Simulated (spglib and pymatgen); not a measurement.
**LaAsRh: one structure**

```yaml
crystal:
  lattice:
    - [-2.10161, 2.10161, 7.48097]
    - [2.10161, -2.10161, 7.48097]
    - [2.10161, 2.10161, -7.48097]
  atoms:
    - { symbol: La, position: [0.91910, 0.91910, 0.00000] }
    - { symbol: La, position: [0.66910, 0.16910, 0.50000] }
    - { symbol: As, position: [0.50006, 0.50006, 0.00000] }
    - { symbol: As, position: [0.25006, 0.75006, 0.50000] }
    - { symbol: Rh, position: [0.08493, 0.58493, 0.50000] }
    - { symbol: Rh, position: [0.33493, 0.33493, 0.00000] }
```

Task: Give it as an XYZ file.

Result: 
```xyz
6
Lattice="-2.1016 2.1016 7.4810 2.1016 -2.1016 7.4810 2.1016 2.1016 -7.4810" Properties=species:S:1:pos:R:3 pbc="T T T"
La     0.0000     0.0000    13.7515
La     0.0000     2.1016     2.5301
As     0.0000     0.0000     7.4819
As     2.1016     0.0000     3.7414
Rh     2.1016     0.0000     1.2707
Rh     0.0000     0.0000     5.0112
```

Coordinates from mp-10956 of the Materials Project (computed, not measured). Analysis: spglib and pymatgen, 0.01 Å.
